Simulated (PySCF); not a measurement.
Gas-phase reaction: SiH2 + SiH4 → Si2H6

Method: PySCF energies plus ideal-gas RRHO corrections (1 bar). † marks an energy on the PBE0/def2-TZVP geometry and frequencies; other levels use their own. CCSD(T) freezes the core. 6-31G* has spherical d functions here. All species are closed-shell singlets. B3LYP is the form with VWN-RPA correlation. CCSD(T) isn't extrapolated to the basis-set limit; its ΔH°(298 K) is -208.2 kJ in def2-SVP and -219.1 kJ in def2-TZVPP. The harmonic model lacks anharmonicity and excited electronic states, which grow with temperature; levels with a mode under 35 cm⁻¹ are left out. Internal rotation in Si2H6 is treated as a harmonic vibration of one conformer, which makes the entropy rough.

ΔH° and ΔS° at 298 K: B3LYP/6-31G* -214 kJ, -139 J/K; CCSD(T)/def2-SVP† -208 kJ, -138 J/K; CCSD(T)/def2-TZVPP† -219 kJ, -138 J/K.

Q: With the heat capacities included, give log10 K (1 bar) at 500, 1000, 1400, 2000, 2500 K from B3LYP/6-31G*, CCSD(T)/def2-SVP†, CCSD(T)/def2-TZVPP†.

A: 
```
T (K)  B3LYP/6-31G*  CCSD(T)/def2-SVP†  CCSD(T)/def2-TZVPP†
-----  ------------  -----------------  -------------------
500            15.1               14.6                 15.7
1000            4.2                3.9                  4.5
1400            1.1                1.0                  1.4
2000           -1.1               -1.2                 -0.9
2500           -2.0               -2.1                 -1.9
```
